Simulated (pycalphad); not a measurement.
Computed with pycalphad from the COST 507 light-alloy database (1999), at 1 atm. These are 1990s assessments: newer ones move some temperatures and phases. Amounts are mole fractions of atoms.

Give the equilibrium state of Al-0.15W (at.%) at 900 K.

fcc, fraction 0.983, with 0.02 W at.%; AL12W, fraction 0.017, with 7.7 W at.%.

Give the equilibrium state of Al-0.15W (at.%) at 1000 K.


```
T = 1000.00 K, P = 101325 Pa, N = 1 mol of atoms
G = -42752 J/mol, H = 30814 J/mol, S = 73.57 J/(mol K)  (SER reference)
chemical potentials (J/mol): Al -42678, W -91692
phase             fraction      x(Al)       x(W)
LIQUID              0.9936     0.9996   0.000441
AL5W                0.0064     0.8333     0.1667
```

Database names, with the compositions (at.%) that they take in these runs: AL5W: Al 83 W 17; AL12W: Al 92 W 8.
